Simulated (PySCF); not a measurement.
Gas-phase reaction: 3 Ga(CH₃)₂Cl = 2 GaCl + 2 C₃H₈ + GaH₂Cl

Method: PySCF energies plus ideal-gas RRHO corrections (1 bar). † marks an energy on the PBE0/def2-TZVP geometry and frequencies; other levels use their own. CCSD(T) freezes the core. 6-31G* has spherical d functions here. All species are closed-shell singlets. B3LYP is the form with VWN-RPA correlation. Ga: all electrons, no relativistic terms. Methyl groups turn as free rotors in Ga(CH₃)₂Cl. Ga(CH₃)₂Cl, GaH₂Cl: computed as isolated molecules; such fragments, hydroxides, amides, oligomers or adducts are transient or little studied in the gas. CCSD(T) isn't extrapolated to the basis-set limit. The harmonic model lacks anharmonicity and excited electronic states, which grow with temperature; levels with a mode under 35 cm⁻¹ are left out. Internal rotation in C₃H₈ is treated as a harmonic vibration of one conformer, which makes the entropy rough.

```csv
level,"ΔE electronic, kJ","ΔH°(298 K), kJ","ΔS°(298 K), J/K","ΔG°(1800 K), kJ"
B3LYP/6-31G*,36,47,217,-312
CCSD(T)/def2-SVP†,87,100,216,-256
HF/6-31G*,44,58,221,-307
HF/def2-TZVP†,59,71,216,-284
M06-2X/def2-TZVP†,152,165,216,-191
r2SCAN/def2-TZVP†,156,169,216,-187
LDA/def2-TZVP†,165,177,216,-178
ωB97M-V/def2-TZVP†,120,133,216,-223
```
ΔH° is lowest at B3LYP/6-31G* and highest at LDA/def2-TZVP†. No reference value is set beside these.
